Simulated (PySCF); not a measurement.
Computed shifts of a molecule CH₈OSi₂, PBE/pcSseg-1 (PySCF), GIAO, gas phase, atoms alike by connectivity averaged where their shifts nearly agree, in ppm (number of nuclei): ²⁹Si: -9.4 (1), -79.8 (1). ¹³C: -1.2 (1). ¹H: 5.55 (1), 5.22 (1), 4.23 (3), 0.85 (1), 0.60 (1), 0.37 (1). References: ¹⁷O against H2O (σ = 334.3 ppm); ²⁹Si against TMS (σ = 335.4 ppm); ¹³C against TMS (σ = 182.0 ppm); ¹H against TMS (σ = 31.49 ppm), references at their B3LYP-D3(BJ)/def2-TZVP geometries, non-relativistic. Geometry optimised at r2SCAN-D4/def2-SVP. The values are those of a single conformer.

Which molecule gave these data?
A. CO[SiH2][SiH3]
B. OC([SiH3])[SiH3]
C. C[SiH2][SiH2]O
D. O[SiH2]C[SiH3]

D, O[SiH2]C[SiH3]
